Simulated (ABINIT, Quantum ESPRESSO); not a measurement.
A Quantum ESPRESSO input for a self-consistent single point of InAsF₆ (P1, 8 atoms in the cell) (DFT, LDA (PZ), plane waves, GBRV 1.5 ultrasoft (LDA) pseudopotentials):

```fortran
&control
  calculation = 'scf',
  outdir = './work',
  pseudo_dir = './',
  verbosity = 'high',
  tprnfor = .true.,
  tstress = .true.,
/
&system
  ibrav = 0,
  nat = 8,
  ntyp = 3,
  ecutwfc = 40,
  ecutrho = 200,
  occupations = 'smearing',
  smearing = 'fermi-dirac',
  degauss = 0.00147,
/
&electrons
  conv_thr = 1.0d-10,
/
ATOMIC_SPECIES
In   114.8180  in_lda_v1.4.uspp.F.UPF
As    74.9216  as_lda_v1.uspp.F.UPF
F     18.9984  f_lda_v1.4.uspp.F.UPF
CELL_PARAMETERS angstrom
   3.8193400000     2.2050970000     2.6199370000
  -3.8193400000     2.2050970000     2.6199370000
   0.0000000000    -4.4101940000     2.6199370000
ATOMIC_POSITIONS alat
In    0.0021286783   -0.0011817075   -0.0005704946
As   -0.0007341297   -0.0037974551    0.7658275142
F    -0.2092150474    0.1814206857    0.5634112139
F     0.2114621097   -0.1841460496    0.9716698467
F    -0.0628834939   -0.2728794289    0.5586986320
F     0.0568325081    0.2768243287    0.9728542488
F     0.2665434281    0.0931339394    0.5626997555
F    -0.2641333087   -0.0893738828    0.9681600534
K_POINTS automatic
3 3 3  0 0 0
```

**Question.** Translate this input to ABINIT.

**Answer.** This is the input that was run; spellings and numerical settings could be chosen otherwise.

```
# InAsF6, PseudoDojo nc-sr-04 LDA standard
pp_dirpath "./"
pseudos "In.upf, As.upf, F.upf"
acell 3*1.0
rprim
         7.2175065768    4.1670294082    4.9509633938
        -7.2175065768    4.1670294082    4.9509633938
         0.0000000000   -8.3340588165    4.9509633938
natom 8
ntypat 3
znucl 49 33 9
typat 1 2 3 3 3 3 3 3
xred
         0.0005990000    0.9977400000    0.0005440000
         0.4978520000    0.4988380000    0.5027620000
         0.2975530000    0.5785470000    0.2270310000
         0.7047700000    0.4207580000    0.7769530000
         0.2166060000    0.3010640000    0.5762340000
         0.7804280000    0.7040970000    0.4202750000
         0.5823510000    0.2243600000    0.2950270000
         0.4198410000    0.7745950000    0.7011730000
ecut 42 Ha
occopt 3
tsmear 0.00073499
nband 45
kptopt 1
ngkpt 3 3 3
nshiftk 1
shiftk 0 0 0
nstep 100
toldfe 1.0e-09
prtwf 0
prtden 0
```

Basis settings and potentials, where a program has them, do not carry over. This input uses DFT, LDA (PW92), plane waves, norm-conserving pseudopotentials (PseudoDojo nc-sr-04 LDA standard). LDA parametrisations can differ slightly between programs.

The starting cell comes from a database of computed structures (which also holds hypothetical and non-ambient phases and stackings), without a prior relaxation at this level. Its atoms were displaced at random from the sites of space group no. 148.
